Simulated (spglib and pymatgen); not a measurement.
Film: SmTl, Pm-3m (No. 221), a = b = c = 3.8698 Å, α = β = γ = 90.00°.

Substrate: GaAs, F-43m (No. 216), a = b = c = 5.7502 Å, α = β = γ = 90.00°; face (001).

Q: Find a small coincidence cell for low-index faces of SmTl on GaAs (001), and its misfit.

A: This is not unique; one that fits is lattice matching after Zur and McGill, cells up to 250 Å², about 3 % in length and 1 % in angle, strain as put on the film; geometry alone, chemistry at the interface ignored.

```csv
film face,film meshes,substrate meshes,area (Å²),side 1 (Å),side 2 (Å),angle (°),strain 1 (%),strain 2 (%)
(001),9,8,132.3,11.50,11.50,90.0,-0.9,-0.9
(110),none,–,–,–,–,–,–,–
(111),none,–,–,–,–,–,–,–
(211),none,–,–,–,–,–,–,–
```

GaAs: The structure is the DFT-relaxed one (GGA, GGA+U or r2SCAN) of Materials Project entry mp-2534.

Structure: Materials Project mp-11568, relaxed with DFT. (spglib and pymatgen; tolerance 0.01 Å.)
